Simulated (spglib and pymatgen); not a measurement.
A powder of Hf$_{9}$Re$_{4}$S is hexagonal.

Simulated powder pattern, Cu Kα, λ = 1.54184 Å (kinematic, ideal powder, no thermal factors, no anomalous dispersion; the 18 strongest lines at most, above 1 %, up to 2θ = 90°):

| 2θ (°) | I/Imax (%) |
|---|---|
| 11.94 | 28 |
| 31.94 | 31 |
| 33.66 | 27 |
| 36.36 | 18 |
| 37.90 | 72 |
| 38.40 | 100 |
| 39.87 | 45 |
| 42.23 | 44 |
| 47.50 | 9.1 |
| 63.70 | 27 |
| 65.42 | 19 |
| 66.44 | 30 |
| 66.78 | 24 |
| 78.17 | 6.6 |
| 78.48 | 7.4 |
| 79.43 | 9.5 |
| 81.00 | 16 |
| 81.94 | 8.0 |

Index the lines and give the lattice centring and cell parameters.

Centring P, a = 8.560 Å, b = 8.560 Å, c = 8.559 Å, α = 90.00°, β = 90.00°, γ = 120.00°. Lines: 11.94° (1 0 -1 0), 31.94° (2 0 -2 2)+(2 1 -3 0), 33.66° (1 0 -1 3)+(2 1 -3 1), 36.36° (3 0 -3 0), 37.90° (3 0 -3 1), 38.40° (2 1 -3 2), 39.87° (2 0 -2 3), 42.23° (2 2 -4 0)+(0004), 47.50° (2 2 -4 2)+(1 1 -2 4), 63.70° (3 2 -5 3)+(5 0 -5 1), 65.42° (3 3 -6 0)+(0006), 66.44° (3 0 -3 5)+(4 1 -5 3), 66.78° (5 0 -5 2)+(4 2 -6 0), 78.17° (6 0 -6 1), 78.48° (4 3 -7 0), 79.43° (5 1 -6 3)+(1 0 -1 7), 81.00° (3 3 -6 4)+(6 0 -6 2), 81.94° (4 1 -5 5)+(5 2 -7 1). The structure behind the pattern has space group P6₃/mmc (No. 194); the lines alone need not fix it.

Coordinates from mp-1192774 of the Materials Project (computed, not measured). (spglib and pymatgen; tolerance 0.01 Å.)
